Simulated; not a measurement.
Spin states of [Al(Me)2Cl]+, started from a rough parent molecule geometry. Each multiplicity (2, 4) was relaxed separately from this start (or a copy with other small noise):

```xyz
10

Al    -0.3636     0.4278    -0.3722
C      1.4719    -0.0235    -0.9873
H      1.7638    -1.0462    -0.6709
H      2.2061     0.6433    -0.5138
H      1.6054     0.1126    -2.0807
C     -1.1407    -0.3255     1.3010
H     -1.7347    -1.2521     1.0952
H     -1.8933     0.3449     1.7600
H     -0.4261    -0.5510     2.0204
Cl    -1.4887     1.6698    -1.5518
```

Charge 1. Energies are electronic, without zero-point terms. Only these multiplicities were tried. The multiplicity alone is fixed; the spatial state is the one that the search reached.

### Question
Give the order of the spin states from PBE/def2-TZVP (unrestricted).

### Answer
Doublet < quartet. The doublet lies lowest; the quartet follows 80.6 kcal/mol above it.

```json
[
 {"state": "doublet", "ΔE (kcal/mol)": "0.0", "<S²>": "0.76", "point group": "C1", "bonding": "same bonds, trigonal planar", "Hessian": "not proven a minimum (small imaginary modes left: 14i cm⁻¹)"},
 {"state": "quartet", "ΔE (kcal/mol)": "80.6", "<S²>": "3.76", "point group": "Cs", "bonding": "same bonds, pyramidal, angles summing to 276°", "Hessian": "minimum"}
]
```

- doublet: distances Al1–C2 2.036 Å, Al1–C6 2.038 Å, Al1–Cl10 2.057 Å; angles at Al1 109, 125, 126°.
- quartet: distances Al1–C2 2.296 Å, Al1–C6 2.296 Å, Al1–Cl10 2.136 Å; angles at Al1 90, 90, 96°.
